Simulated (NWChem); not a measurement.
O=C=[N][Al]([Cl])[Cl] (CAlCl$_{2}$NO), optimised at PBE0/def2-SVP with NWChem:

```
Quantity                           Result
---------------------------------  ------
highest occupied level (eV)         -8.94
orbital gap (eV)                     7.73
dipole (D)                           0.60
highest harmonic frequency (cm⁻¹)    2467
zero-point energy (kcal/mol)         11.1
```

All stand in one matching conformer (torsions within 35°), which need not be the lowest.

Q: One Al atom is replaced by B, giving O=C=NB(Cl)Cl (CBCl2NO), optimised at the same level. How do these values move?

A: 
```
quantity                           new value  change
---------------------------------  ---------  ------
highest occupied level (eV)            -8.84   +0.10
orbital gap (eV)                        7.11   -0.62
dipole (D)                              0.16   -0.44
highest harmonic frequency (cm⁻¹)       2513     +46
zero-point energy (kcal/mol)            13.1    +2.0
```
